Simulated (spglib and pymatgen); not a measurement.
## Ba$_{2}$GdCl$_{7}$: one structure

An unreduced description of a crystal follows.

```yaml
crystal:
  lattice:
    - [0.12285, -15.67142, -10.63232]
    - [-7.01687, 15.67142, 10.63232]
    - [0.00000, 15.67142, 0.00000]
  atoms:
    - { symbol: Ba, position: [0.74093, 0.23455, 0.88851] }
    - { symbol: Ba, position: [0.87173, 0.76635, 0.98751] }
    - { symbol: Ba, position: [0.61473, 0.23475, 0.10221] }
    - { symbol: Ba, position: [0.99793, 0.76615, 0.45401] }
    - { symbol: Ba, position: [0.37173, 0.76635, 0.54631] }
    - { symbol: Ba, position: [0.24093, 0.23455, 0.44731] }
    - { symbol: Ba, position: [0.11473, 0.23475, 0.98081] }
    - { symbol: Ba, position: [0.49793, 0.76615, 0.33261] }
    - { symbol: Cl, position: [0.12853, 0.50235, 0.39161] }
    - { symbol: Cl, position: [0.81493, 0.79075, 0.54461] }
    - { symbol: Cl, position: [0.79773, 0.21015, 0.60801] }
    - { symbol: Cl, position: [0.15233, 0.01225, 0.19681] }
    - { symbol: Cl, position: [0.06593, 0.80005, 0.96831] }
    - { symbol: Cl, position: [0.96033, 0.98865, 0.23801] }
    - { symbol: Cl, position: [0.65233, 0.01225, 0.40641] }
    - { symbol: Cl, position: [0.85343, 0.50215, 0.23891] }
    - { symbol: Cl, position: [0.35343, 0.50215, 0.78671] }
    - { symbol: Cl, position: [0.86923, 0.01045, 0.77871] }
    - { symbol: Cl, position: [0.04673, 0.20085, 0.46651] }
    - { symbol: Cl, position: [0.48413, 0.49855, 0.25101] }
    - { symbol: Cl, position: [0.31493, 0.79075, 0.82681] }
    - { symbol: Cl, position: [0.75923, 0.49875, 0.64811] }
    - { symbol: Cl, position: [0.98413, 0.49855, 0.04321] }
    - { symbol: Cl, position: [0.54773, 0.36865, 0.76991] }
    - { symbol: Cl, position: [0.74343, 0.99045, 0.17291] }
    - { symbol: Cl, position: [0.25923, 0.49875, 0.19591] }
    - { symbol: Cl, position: [0.29773, 0.21015, 0.89021] }
    - { symbol: Cl, position: [0.06493, 0.63225, 0.52351] }
    - { symbol: Cl, position: [0.62853, 0.50235, 0.18381] }
    - { symbol: Cl, position: [0.36923, 0.01045, 0.26191] }
    - { symbol: Cl, position: [0.04773, 0.36865, 0.91131] }
    - { symbol: Cl, position: [0.54673, 0.20085, 0.54831] }
    - { symbol: Cl, position: [0.24343, 0.99045, 0.65611] }
    - { symbol: Cl, position: [0.56493, 0.63225, 0.66491] }
    - { symbol: Cl, position: [0.56593, 0.80005, 0.88651] }
    - { symbol: Cl, position: [0.46033, 0.98865, 0.02841] }
    - { symbol: Gd, position: [0.62093, 0.28265, 0.37231] }
    - { symbol: Gd, position: [0.49173, 0.71825, 0.06251] }
    - { symbol: Gd, position: [0.12093, 0.28265, 0.62731] }
    - { symbol: Gd, position: [0.99173, 0.71825, 0.80751] }
```

### Question
Determine the space group and list the independent atoms.

### Answer
Monoclinic, point group 2/m, Pearson symbol mP40; the primitive cell holds 40 atoms. Sites, in one of the equivalent choices of origin:

Space group P2₁/c (No. 14); a = 6.894 Å, b = 15.671 Å, c = 10.633 Å, α = γ = 90.00°, β = 90.66°

```csv
atom,site,symmetry,x,y,z
Ba,4e,1,0.2657,0.0607,0.1759
Ba,4e,1,0.2659,0.7206,0.0495
Gd,4e,1,0.2178,0.3725,0.2176
Cl,4e,1,0.2903,0.1411,0.4683
Cl,4e,1,0.8682,0.4293,0.1232
Cl,4e,1,0.7004,0.0409,0.2900
Cl,4e,1,0.0019,0.8961,0.0703
Cl,4e,1,0.4900,0.2416,0.1971
Cl,4e,1,0.0017,0.7261,0.2954
Cl,4e,1,0.4882,0.3952,0.4158
```

Structure: Materials Project mp-29084, relaxed with DFT. (spglib and pymatgen; tolerance 0.01 Å.)
